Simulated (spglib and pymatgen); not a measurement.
## Tb$_{2}$Mn$_{12}$P$_{7}$ structure problem

```cif
data_Mn12P7Tb2
_chemical_formula_sum 'Tb2 Mn12 P7'
_space_group_name_H-M_alt 'P-6'
_space_group_IT_number 174
_space_group_name_Hall 'P -6'
_cell_length_a 9.31469
_cell_length_b 9.31469
_cell_length_c 3.60484
_cell_angle_alpha 90.000
_cell_angle_beta 90.000
_cell_angle_gamma 120.000
loop_
_atom_site_label
_atom_site_type_symbol
_atom_site_symmetry_multiplicity
_atom_site_Wyckoff_symbol
_atom_site_fract_x
_atom_site_fract_y
_atom_site_fract_z
_atom_site_occupancy
Tb1 Tb 1 e 0.66667 0.33333 0.00000 1
Tb2 Tb 1 d 0.33333 0.66667 0.50000 1
Mn1 Mn 3 j 0.04887 0.62303 0.00000 1
Mn2 Mn 3 j 0.27607 0.12113 0.00000 1
Mn3 Mn 3 k 0.43517 0.04583 0.50000 1
Mn4 Mn 3 k 0.12397 0.22743 0.50000 1
P1 P 3 j 0.11877 0.40903 0.00000 1
P2 P 3 k 0.40787 0.28313 0.50000 1
P3 P 1 a 0.00000 0.00000 0.00000 1
```

Which lines does a powder of this crystal give with Cu Kα1 radiation (λ = 1.54056 Å)?

Simulated powder pattern, Cu Kα1, λ = 1.54056 Å (kinematic, ideal powder, no thermal factors, no anomalous dispersion; the 30 strongest lines at most, above 1 %, up to 2θ = 90°):

```csv
2θ (°),d (Å),I/Imax (%),hkl
10.96,8.067,6.4,(1 0 -1 0)
19.04,4.657,6.1,(1 1 -2 0)
27.07,3.291,14,(1 0 -1 1)
29.27,3.049,9.7,(1 2 -3 0)+(2 1 -3 0)
33.29,2.689,12,(3 0 -3 0)
33.31,2.688,7.5,(2 0 -2 1)
38.63,2.329,13,(2 2 -4 0)
38.64,2.328,100,(1 2 -3 1)+(2 1 -3 1)
40.28,2.237,9.5,(3 1 -4 0)+(1 3 -4 0)
41.88,2.155,7.3,(3 0 -3 1)
44.91,2.017,8.4,(4 0 -4 0)
47.81,1.901,13,(1 3 -4 1)+(3 1 -4 1)
49.19,1.851,3.4,(2 3 -5 0)+(3 2 -5 0)
50.60,1.802,16,(0002)
51.90,1.760,17,(4 1 -5 0)+(1 4 -5 0)
55.79,1.646,11,(2 3 -5 1)+(3 2 -5 1)
59.49,1.552,3.5,(3 3 -6 0)
61.93,1.497,3.9,(3 0 -3 2)
63.08,1.473,6.2,(5 0 -5 1)
65.42,1.425,5.4,(2 2 -4 2)
66.54,1.404,8.8,(4 2 -6 1)+(2 4 -6 1)
66.57,1.404,4.0,(3 1 -4 2)+(1 3 -4 2)
69.92,1.344,5.2,(5 1 -6 1)+(1 5 -6 1)
69.94,1.344,4.1,(4 0 -4 2)
73.21,1.292,3.7,(2 5 -7 0)+(5 2 -7 0)
75.42,1.259,11,(4 1 -5 2)+(1 4 -5 2)
76.47,1.245,5.4,(4 3 -7 1)+(3 4 -7 1)
81.82,1.176,2.7,(3 3 -6 2)
82.85,1.164,5.0,(1 6 -7 1)+(6 1 -7 1)
87.11,1.118,8.8,(1 2 -3 3)+(2 1 -3 3)
```

Coordinates from mp-1191573 of the Materials Project (computed, not measured). Analysis: spglib and pymatgen, 0.01 Å.
